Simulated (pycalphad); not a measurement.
Computed with pycalphad from the COST 507 light-alloy database (1999), at 1 atm. The data set is of 1999 and partly superseded. Amounts are mole fractions of atoms.

Compare equilibrium and Scheil-Gulliver solidification of Al-38.77Sn-5.086Zn (wt.%).

Both start at the liquidus, 598 °C. In full equilibrium the last liquid goes at 207 °C (range 391 K), and at 207 °C the alloy holds fcc + bct (Sn). With no diffusion in the solid (Scheil-Gulliver, steps of 2 K) the liquid lasts to an invariant point at 197 °C (range 401 K), where the last 0.14 of it freezes; the solid then holds fcc 0.85, bct (Sn) 0.13, hcp (Zn) 0.02.

```tsv
last step ahead of the change, T (°C)	liquid left there	liquid composition there (wt.%)	solids forming below it
598	1.00	38.8 Sn, 5.1 Zn	fcc
201	0.15	92.3 Sn, 7.4 Zn	bct (Sn) + fcc
197	0.14	91.8 Sn, 7.9 Zn	bct (Sn) + fcc + hcp (Zn)
```
Solids once formed stay as they are in this model, so peritectic reactions do not proceed; the changes are located to one step.
